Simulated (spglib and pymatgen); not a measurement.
Total pair distribution g(r) of the ideal crystal, all pairs weighted alike, broadened by a Gaussian of σ = 0.08 Å:

```json
[
 {"r (Å)": "2.9", "g(r)": "0.00"},
 {"r (Å)": "3.0", "g(r)": "0.09"},
 {"r (Å)": "3.1", "g(r)": "1.71"},
 {"r (Å)": "3.2", "g(r)": "6.86"},
 {"r (Å)": "3.3", "g(r)": "5.79"},
 {"r (Å)": "3.4", "g(r)": "1.03"},
 {"r (Å)": "3.5", "g(r)": "0.04"},
 {"r (Å)": "3.6", "g(r)": "0.00"},
 {"r (Å)": "3.7", "g(r)": "0.00"},
 {"r (Å)": "3.8", "g(r)": "0.00"},
 {"r (Å)": "3.9", "g(r)": "0.00"},
 {"r (Å)": "4.0", "g(r)": "0.00"},
 {"r (Å)": "4.1", "g(r)": "0.00"},
 {"r (Å)": "4.2", "g(r)": "0.00"},
 {"r (Å)": "4.3", "g(r)": "0.01"},
 {"r (Å)": "4.4", "g(r)": "0.55"},
 {"r (Å)": "4.5", "g(r)": "4.47"},
 {"r (Å)": "4.6", "g(r)": "7.57"},
 {"r (Å)": "4.7", "g(r)": "2.69"},
 {"r (Å)": "4.8", "g(r)": "0.20"},
 {"r (Å)": "4.9", "g(r)": "0.00"},
 {"r (Å)": "5.0", "g(r)": "0.00"},
 {"r (Å)": "5.1", "g(r)": "0.00"},
 {"r (Å)": "5.2", "g(r)": "0.00"},
 {"r (Å)": "5.3", "g(r)": "0.00"},
 {"r (Å)": "5.4", "g(r)": "0.09"},
 {"r (Å)": "5.5", "g(r)": "1.22"},
 {"r (Å)": "5.6", "g(r)": "3.37"},
 {"r (Å)": "5.7", "g(r)": "1.95"},
 {"r (Å)": "5.8", "g(r)": "0.24"},
 {"r (Å)": "5.9", "g(r)": "0.01"},
 {"r (Å)": "6.0", "g(r)": "0.00"}
]
```

Problem. Which structure gives this pair distribution?
A) CeSb2, Cmce (No. 64), a = 6.3142 Å, b = 6.1882 Å, c = 18.2037 Å, α = β = γ = 90.00°
B) CeSb, Fm-3m (No. 225), a = b = c = 6.4863 Å, α = β = γ = 90.00°
C) Ce5Sb3, P6₃/mcm (No. 193), a = b = 9.2888 Å, c = 6.3479 Å, α = β = 90.00°, γ = 120.00°
D) Mg3Sb2, P-3m1 (No. 164), a = b = 4.5725 Å, c = 7.2447 Å, α = β = 90.00°, γ = 120.00°

Solution. B, CeSb, Fm-3m (No. 225), a = b = c = 6.4863 Å, α = β = γ = 90.00°

Other candidates: Mg3Sb2, DFT-relaxed, Materials Project mp-2646; CeSb2, DFT-relaxed, Materials Project mp-1102986; Ce5Sb3, DFT-relaxed, Materials Project mp-1188999.

Structure: Materials Project mp-387, relaxed with DFT. Analysis: spglib and pymatgen, 0.01 Å.
